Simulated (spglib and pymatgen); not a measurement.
```yaml
crystal:
  lattice:
    - [1.71221, 0.98854, 8.43884]
    - [-1.71221, 0.98854, 8.43884]
    - [0.00000, -1.97709, 8.43884]
  atoms:
    - { symbol: Lu, position: [0.99852, 0.99852, 0.99852] }
    - { symbol: Ga, position: [0.21372, 0.21372, 0.21372] }
    - { symbol: Co, position: [0.78423, 0.78423, 0.78423] }
    - { symbol: O, position: [0.70524, 0.70524, 0.70524] }
    - { symbol: O, position: [0.28998, 0.28998, 0.28998] }
    - { symbol: O, position: [0.87826, 0.87826, 0.87826] }
    - { symbol: O, position: [0.13645, 0.13645, 0.13645] }
```

Problem. Give the reciprocal lattice vectors (with 2π) and the volume of the Brillouin zone.

Solution. rows in 1/Å:
```
 1.8348   1.0593   0.2482
-1.8348   1.0593   0.2482
 0.0000  -2.1187   0.2482
```

Zone volume 2.894 Å⁻³.

Problem. How many irreducible k-points remain of a Γ-centred 16×16×16 mesh, with time reversal?

Solution. 417 of 4096.

The structure is the DFT-relaxed one (GGA, GGA+U or r2SCAN) of Materials Project entry mp-1222272. (spglib and pymatgen; tolerance 0.01 Å.)
